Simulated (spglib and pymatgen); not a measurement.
Simulated powder pattern, Cu Kα1, λ = 1.54056 Å (kinematic, ideal powder, no thermal factors, no anomalous dispersion; the 14 strongest lines at most, above 1 %, up to 2θ = 90°):

```
2θ (°)  I/Imax (%)
------  ----------
17.56          7.5
25.60          100
30.67           55
40.36           52
41.66           24
51.53           28
52.61           14
54.52           11
62.13           18
63.86           11
66.67           12
69.98           14
79.18          7.8
86.41          8.5
```

Problem. To which candidate does the pattern belong?
(A) TiTl2F6, P-3m1 (No. 164), a = b = 5.9191 Å, c = 4.7642 Å, α = β = 90.00°, γ = 120.00°
(B) Tl2SiF6, Fm-3m (No. 225), a = b = c = 8.3914 Å, α = β = γ = 90.00°
(C) Tl2SnF6, P-3m1 (No. 164), a = b = 6.0064 Å, c = 4.8076 Å, α = β = 90.00°, γ = 120.00°
(D) Tl2GeF6, P-3m1 (No. 164), a = b = 5.8255 Å, c = 4.7974 Å, α = β = 90.00°, γ = 120.00°

Solution. D, Tl2GeF6, P-3m1 (No. 164), a = b = 5.8255 Å, c = 4.7974 Å, α = β = 90.00°, γ = 120.00°

Other candidates: Tl2SiF6, DFT-relaxed, Materials Project mp-5033; Tl2SnF6, DFT-relaxed, Materials Project mp-10401; TiTl2F6, DFT-relaxed, Materials Project mp-10402.

Coordinates from mp-1208162 of the Materials Project (computed, not measured). Analysis: spglib and pymatgen, 0.01 Å.
